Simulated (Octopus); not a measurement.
Octopus 16.4 input:

```
CalculationMode = gs
UnitsOutput = eV_Angstrom
PseudopotentialSet = hgh_lda
XCFunctional = lda_x + lda_c_pw
Radius = 5*angstrom
Spacing = 0.21*angstrom
ExtraStates = 1
MaximumIter = 120
%Species
 "P" | species_pseudo | set | pseudodojo_lda
%
%Coordinates
 "P" | 0.0000*angstrom | 0.0000*angstrom | -0.9421*angstrom
 "P" | 0.0000*angstrom | 0.0000*angstrom | 0.9421*angstrom
%
```

**Question.** How many valence electrons does the run hold, and roughly how many grid points?

**Answer.** 10 electrons, about 72000 points.

**Question.** What occupied eigenvalues does it converge to?

**Answer.** -17.07, -11.66, -7.29, -7.24 (×2) eV.
